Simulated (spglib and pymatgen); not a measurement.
Film: AgRuO4, I4₁/a, origin choice 1 (No. 88), a = b = 5.1297 Å, c = 11.6280 Å, α = β = γ = 90.00°.

Substrate: Pt, Fm-3m (No. 225), a = b = c = 3.9432 Å, α = β = γ = 90.00°; face (111).

Problem. How well do low-index faces of AgRuO4 match Pt (111)? Give a small common cell within about 3 % in length and 1 % in angle.

Solution. One answer among several that fit: lattice matching after Zur and McGill, cells up to 250 Å², about 3 % in length and 1 % in angle, strain as put on the film; geometry alone, chemistry at the interface ignored.

| film face | film meshes | substrate meshes | area (Å²) | side 1 (Å) | side 2 (Å) | angle (°) | strain 1 (%) | strain 2 (%) |
|---|---|---|---|---|---|---|---|---|
| (001) | 9 | 35 | 235.6 | 7.38 | 32.16 | 83.4 | +1.7 | -2.1 |
| (100) | none | – | – | – | – | – | – | – |
| (110) | none | – | – | – | – | – | – | – |
| (101) | 7 | 35 | 235.6 | 12.78 | 19.52 | 70.9 | +0.5 | +2.5 |

Pt: The structure is the DFT-relaxed one (GGA, GGA+U or r2SCAN) of Materials Project entry mp-126.

The structure is the DFT-relaxed one (GGA, GGA+U or r2SCAN) of Materials Project entry mp-761035. (spglib and pymatgen; tolerance 0.01 Å.)
